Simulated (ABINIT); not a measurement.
Worked example: self-consistent single point of YN (Fm-3m, 2 atoms in the cell) in ABINIT.

Computed with PBE, norm-conserving pseudopotentials (PseudoDojo nc-sr-05 PBE standard) (plane waves; ABINIT).

The change in words: lattice scaled by 0.98. Reference geometry:
```yaml
crystal:
  lattice:
    - [0.00000, 2.49170, 2.49170]
    - [2.49170, 0.00000, 2.49170]
    - [2.49170, 2.49170, 0.00000]
  atoms:
    - { symbol: Y, position: [0.00000, 0.00000, 0.00000] }
    - { symbol: N, position: [0.50000, 0.50000, 0.50000] }
```

Reference input (self-consistent single point, DFT, PBE, plane waves, norm-conserving pseudopotentials (PseudoDojo nc-sr-05 PBE standard)): pseudos = [Y.upf, N.upf]; ecut = 42 Ha; ixc = 11; occopt = 7; tsmear = 0.272 eV; ngkpt = 6 6 6; nshiftk = 1; shiftk = 0 0 0; potentials = PseudoDojo nc-sr-05 PBE standard; nband = 13; kptopt = 1; nstep = 50. This run's input differs from it in these lines:

```diff
@@ -5,5 +5,5 @@
 rprim
-        -0.0000000000    4.7086230258    4.7086230258
-         4.7086230258   -0.0000000000    4.7086230258
-         4.7086230258    4.7086230258   -0.0000000000
+        -0.0000000000    4.6144504141    4.6144504141
+         4.6144504141   -0.0000000000    4.6144504141
+         4.6144504141    4.6144504141   -0.0000000000
 natom 2
@@ -14,3 +14,3 @@
          0.0000000000    0.0000000000    0.0000000000
-         4.7086230258    4.7086230258    4.7086230258
+         4.6144504141    4.6144504141    4.6144504141
 ecut 42
```

Log, with long lists cut:

```
--- !BeginCycle
solver: {iscf: 7, nstep: 50, nline: 4, wfoptalg: 0, }
tolerances: {tolvrs: 1.00E-11, }
...

     iter   Etot(hartree)      deltaE(h)  residm     vres2
 ETOT  1  -51.052469574939    -5.105E+01 6.582E-02 1.375E+03
 ETOT  2  -50.672400756673     3.801E-01 3.286E-02 3.512E+03
 ETOT  3  -51.293191838531    -6.208E-01 9.607E-03 2.592E+01
 ETOT  4  -51.298127634539    -4.936E-03 2.171E-02 2.833E+00
 ETOT  5  -51.297075222631     1.052E-03 1.038E-03 7.125E+00
   [... 3 lines left out ...]
 ETOT  9  -51.298417271639    -1.124E-08 1.463E-05 3.707E-07
 ETOT 10  -51.298417271682    -4.312E-11 7.712E-06 3.659E-09
 ETOT 11  -51.298417271681     1.648E-12 6.940E-06 1.257E-08
 ETOT 12  -51.298417271683    -2.061E-12 3.702E-06 5.395E-13
 At SCF step   12       vres2   =  5.40E-13 < tolvrs=  1.00E-11 =>converged.

 Cartesian components of stress tensor (hartree/bohr^3)
  sigma(1 1)= -7.73488764E-05  sigma(3 2)=  0.00000000E+00
  sigma(2 2)= -7.73488764E-05  sigma(3 1)=  0.00000000E+00
  sigma(3 3)= -7.73488764E-05  sigma(2 1)=  0.00000000E+00

 ----iterations are completed or convergence reached----

 reduced coordinates (array xred) for    2 atoms
       0.000000000000      0.000000000000      0.000000000000
       0.500000000000      0.500000000000      0.500000000000
 cartesian forces (eV/Angstrom) at end:
    1     -0.00000000000000    -0.00000000000000    -0.00000000000000
    2     -0.00000000000000    -0.00000000000000    -0.00000000000000
 frms,max,avg= 0.0000000E+00 0.0000000E+00   0.000E+00  0.000E+00  0.000E+00 e/A
   [... lines left out ...]
 Fermi (or HOMO) energy (hartree) =   0.33275   Average Vxc (hartree)=  -0.42089
   [... lines left out ...]
total_energy        : -5.12984172716828E+01
total_energy_eV     : -1.39590092379021E+03
band_energy         : -3.61396399249987E+00
...

-Cartesian components of stress tensor (GPa)         [Pressure=  2.2757E+00 GPa]
- sigma(1 1)= -2.27568213E+00  sigma(3 2)=  0.00000000E+00
- sigma(2 2)= -2.27568213E+00  sigma(3 1)=  0.00000000E+00
- sigma(3 3)= -2.27568213E+00  sigma(2 1)=  0.00000000E+00

 Calculation completed.
```

The run converged in 12 iterations. Against the reference run the free energy drops by 14.0 meV/atom and the pressure goes from -6.74 to 2.28 GPa.

The starting cell comes from a database of computed structures (which also holds hypothetical and non-ambient phases and stackings), without a prior relaxation at this level. Its lattice was rescaled by a random factor within 2.5 % of one. For this run, on top of that: lattice scaled by 0.98.
